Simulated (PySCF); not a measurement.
Gas-phase reaction: (CH3)2SiH2 + C3H4 (cyclic) ⇌ (CH3)3Si + C2H3 (vinyl)

Energies from PySCF, thermal terms from the rigid-rotor harmonic-oscillator model, ideal gas at 1 bar. † marks an energy on the PBE0/def2-TZVP geometry and frequencies; other levels use their own. Open shells (unrestricted): (CH3)3Si (multiplicity 2), C2H3 (vinyl) (multiplicity 2); the rest are closed-shell singlets. B3LYP is the form with VWN-RPA correlation. (CH3)3Si: computed as isolated molecules; such fragments, hydroxides, amides, oligomers or adducts are transient or little studied in the gas.

```json
[
 {"level": "B3LYP/def2-TZVP†", "ΔH°(298 K), kJ": "___"},
 {"level": "BLYP/def2-TZVP†", "ΔH°(298 K), kJ": "113"},
 {"level": "PBE/def2-SVP", "ΔH°(298 K), kJ": "134"},
 {"level": "PBE0/def2-QZVP†", "ΔH°(298 K), kJ": "115"},
 {"level": "PBE0/def2-SVP†", "ΔH°(298 K), kJ": "___"}
]
```

Fill in the missing entries.


- B3LYP/def2-TZVP†, ΔH°(298 K), kJ: 115
- PBE0/def2-SVP†, ΔH°(298 K), kJ: 128
